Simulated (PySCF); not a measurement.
Gas-phase reaction: AlH + H₂ = AlH₃

Method: PySCF energies plus ideal-gas RRHO corrections (1 bar). † marks an energy on the PBE0/def2-TZVP geometry and frequencies; other levels use their own. CCSD(T) freezes the core. 6-31G* has spherical d functions here. All species are closed-shell singlets. B3LYP is the form with VWN-RPA correlation. AlH₃: computed as isolated molecules; such fragments, hydroxides, amides, oligomers or adducts are transient or little studied in the gas. CCSD(T) isn't extrapolated to the basis-set limit.

| level | ΔH°(298 K), kJ |
|---|---|
| B3LYP/6-31G* | -116 |
| BLYP/def2-TZVP† | … |
| CCSD(T)/def2-SVP† | … |
| CCSD(T)/def2-TZVPP† | -118 |
| PBE/def2-SVP | -128 |
| PBE/def2-TZVP† | … |
| PBE0/def2-QZVP† | -128 |
| LDA/def2-TZVP† | … |
| ωB97X-V/def2-TZVP† | -138 |

Task: Fill in the missing entries.

Result: 
- BLYP/def2-TZVP†, ΔH°(298 K), kJ: -106
- CCSD(T)/def2-SVP†, ΔH°(298 K), kJ: -121
- PBE/def2-TZVP†, ΔH°(298 K), kJ: -118
- LDA/def2-TZVP†, ΔH°(298 K), kJ: -138
